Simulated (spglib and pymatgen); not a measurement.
**TaBeB: a form to analyse**

Space group P-6m2 (No. 187); a = b = 3.250 Å, c = 3.246 Å, α = β = 90.00°, γ = 120.00°

```tsv
atom	site	symmetry	x	y	z
Ta	1a	-6m2	0.0000	0.0000	0.0000
Be	1d	-6m2	0.3333	0.6667	0.5000
B	1f	-6m2	0.6667	0.3333	0.5000
```

Q: Which lines does a powder of this crystal give with Cu Kα1 radiation (λ = 1.54056 Å)?

A: Simulated powder pattern, Cu Kα1, λ = 1.54056 Å (kinematic, ideal powder, no thermal factors, no anomalous dispersion; the 30 strongest lines at most, above 1 %, up to 2θ = 90°):

```json
[
 {"2θ (°)": "27.45", "d (Å)": "3.246", "I/Imax (%)": "40", "hkl": "(0001)"},
 {"2θ (°)": "31.77", "d (Å)": "2.814", "I/Imax (%)": "93", "hkl": "(1 0 -1 0)"},
 {"2θ (°)": "42.47", "d (Å)": "2.126", "I/Imax (%)": "100", "hkl": "(1 0 -1 1)"},
 {"2θ (°)": "56.59", "d (Å)": "1.625", "I/Imax (%)": "23", "hkl": "(1 1 -2 0)"},
 {"2θ (°)": "56.67", "d (Å)": "1.623", "I/Imax (%)": "7.7", "hkl": "(0002)"},
 {"2θ (°)": "64.03", "d (Å)": "1.453", "I/Imax (%)": "25", "hkl": "(1 1 -2 1)"},
 {"2θ (°)": "66.37", "d (Å)": "1.407", "I/Imax (%)": "12", "hkl": "(2 0 -2 0)"},
 {"2θ (°)": "66.44", "d (Å)": "1.406", "I/Imax (%)": "24", "hkl": "(1 0 -1 2)"},
 {"2θ (°)": "73.25", "d (Å)": "1.291", "I/Imax (%)": "21", "hkl": "(2 0 -2 1)"},
 {"2θ (°)": "84.25", "d (Å)": "1.148", "I/Imax (%)": "16", "hkl": "(1 1 -2 2)"}
]
```

Coordinates from mp-1217960 of the Materials Project (computed, not measured). By spglib and pymatgen, symprec 0.01 Å.
